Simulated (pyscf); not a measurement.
Optimised with ωB97X-D3(BJ)/def2-SVP in PySCF.

**Question.** H₃Si–I (SMILES [SiH3]I) + H₃Si–SH (SMILES [SiH3]S) -> H₃Si–S–SiH₃ (SMILES [SiH3]S[SiH3]) + HI (SMILES I)
Surface: singlet. Broken: I–Si, H–S. Formed: S–Si, H–I. Give ΔE‡ and ΔE from ωB97X-D3(BJ)/def2-TZVP, relative to the separated reactants.

**Answer.** ΔE‡ = 25.1 kcal/mol, ΔE = +6.0 kcal/mol. ωB97M-D3(BJ)/def2-TZVP gives 27.8 kcal/mol and +4.5 kcal/mol. Zero-point energy shifts the barrier by +1.0 kcal/mol. It is a four-centre exchange, with an imaginary mode of 162i cm⁻¹. On the reactant side the descent ends in a complex (not fully relaxed), 4.1 kcal/mol under the separated species and 29.2 kcal/mol under the saddle at ωB97X-D3(BJ)/def2-TZVP. One saddle was located; it need not be the lowest between these sides. Elements past Kr carry the def2 core potentials, without spin-orbit coupling.
